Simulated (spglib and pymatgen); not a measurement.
V₂Pb₃O₈ structure problem

Consider the following.

```yaml
crystal:
  lattice:
    - [7.45719, 0.00000, 0.00000]
    - [0.00000, 6.33029, 0.00000]
    - [-3.95638, 0.00000, 8.53765]
  atoms:
    - { symbol: V, position: [0.79587, 0.51827, 0.09663] }
    - { symbol: V, position: [0.20413, 0.48173, 0.90337] }
    - { symbol: V, position: [0.20413, 0.01827, 0.40337] }
    - { symbol: V, position: [0.79587, 0.98173, 0.59663] }
    - { symbol: Pb, position: [0.61309, 0.09702, 0.21030] }
    - { symbol: Pb, position: [0.38691, 0.90298, 0.78970] }
    - { symbol: Pb, position: [0.38691, 0.59702, 0.28970] }
    - { symbol: Pb, position: [0.61309, 0.40298, 0.71030] }
    - { symbol: Pb, position: [0.00000, 0.50000, 0.50000] }
    - { symbol: Pb, position: [0.00000, 0.00000, 0.00000] }
    - { symbol: O, position: [0.03739, 0.54168, 0.22490] }
    - { symbol: O, position: [0.96261, 0.45832, 0.77510] }
    - { symbol: O, position: [0.96261, 0.04168, 0.27510] }
    - { symbol: O, position: [0.03739, 0.95832, 0.72490] }
    - { symbol: O, position: [0.66748, 0.47478, 0.21169] }
    - { symbol: O, position: [0.33252, 0.52522, 0.78831] }
    - { symbol: O, position: [0.33252, 0.97478, 0.28831] }
    - { symbol: O, position: [0.66748, 0.02522, 0.71169] }
    - { symbol: O, position: [0.75190, 0.29795, 0.97504] }
    - { symbol: O, position: [0.24810, 0.70205, 0.02496] }
    - { symbol: O, position: [0.24810, 0.79795, 0.52496] }
    - { symbol: O, position: [0.75190, 0.20205, 0.47504] }
    - { symbol: O, position: [0.72323, 0.76240, 0.48002] }
    - { symbol: O, position: [0.27677, 0.23760, 0.51998] }
    - { symbol: O, position: [0.27677, 0.26240, 0.01998] }
    - { symbol: O, position: [0.72323, 0.73760, 0.98002] }
```

Task: Determine the space group and list the independent atoms.

Result: Monoclinic, point group 2/m, Pearson symbol mP26; the primitive cell holds 26 atoms. Sites, in one of the equivalent choices of origin:

Space group P2₁/c (No. 14); a = 7.457 Å, b = 6.330 Å, c = 9.410 Å, α = 90.00°, β = 114.86°, γ = 90.00°

```csv
atom,site,symmetry,x,y,z
V,4e,1,0.2041,0.0183,0.4034
Pb,4e,1,0.6131,0.0970,0.2103
Pb,2a,-1,0.0000,0.0000,0.0000
O,4e,1,0.0374,0.5417,0.2249
O,4e,1,0.6675,0.4748,0.2117
O,4e,1,0.2481,0.7021,0.0250
O,4e,1,0.2768,0.2624,0.0200
```

The structure is the DFT-relaxed one (GGA, GGA+U or r2SCAN) of Materials Project entry mp-20564. By spglib and pymatgen, symprec 0.01 Å.
